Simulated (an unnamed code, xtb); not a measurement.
One start relaxed at several levels (xtb for GFN2-xTB, else the unnamed code in def2-TZVP; the unnamed code runs restricted): Al2(mu-OMe)2H4 (intended: bonds 4 Al–H, 4 Al–O, 6 C–H, 2 C–O), flat 2D drawing taken as the geometry.

```xyz
16

Al     1.1400    -0.2069    -0.3144
Al    -1.1398     0.2067     0.3144
O      0.0635    -0.8832     0.8106
C      0.1530    -2.1321     1.9570
H      0.2107    -2.9354     2.6943
H     -0.8830    -1.9441     2.2427
H      1.1894    -2.3201     1.6711
H      2.1181     0.4076    -1.3365
H      2.2347    -1.1984     0.1370
O     -0.0633     0.8831    -0.8106
C     -0.1529     2.1320    -1.9570
H     -0.2105     2.9359    -2.6948
H      0.8820     1.9442    -2.2424
H     -1.1877     2.3197    -1.6715
H     -2.1188    -0.4082     1.3374
H     -2.2355     1.1992    -0.1374
```
Charge 0, spin multiplicity 1.

Bonds are judged by distance (1.2 times the sum of covalent radii, 1.32 for bridging hydrogen, 1.5 where pieces are held stiffly; atoms across a flat four-ring of two O, N, S or halogen bridges, and doubly bridged s-block atoms, are not joined).

| level | first stationary point | lowering from it (kcal/mol) | final structure | point group | Al–O bonds (Å) | C–O bonds (Å) | Al–H bonds (Å) | lowest mode (cm⁻¹) | rough cost (core-s, shared machine) |
|---|---|---|---|---|---|---|---|---|---|
| GFN2-xTB | minimum | 0.0 | same bonds | C2h | 1.837 | 1.418 | 1.543 | 49 | - |
| PBE | minimum | 0.0 | same bonds | C2h | 1.867 | 1.435 | 1.598 | 63 | 1000 |
| PBE0 | minimum | 0.0 | same bonds | C2h | ? | 1.418 | ? | 64 | 3000 |

### Question
Estimate the withheld PBE0 entries.

### Answer

- PBE0, Al–O bonds (Å): 1.847
- PBE0, Al–H bonds (Å): 1.589

The run left the plane of its flat start without a push: numerical noise or an electronic solution of lower symmetry broke it.
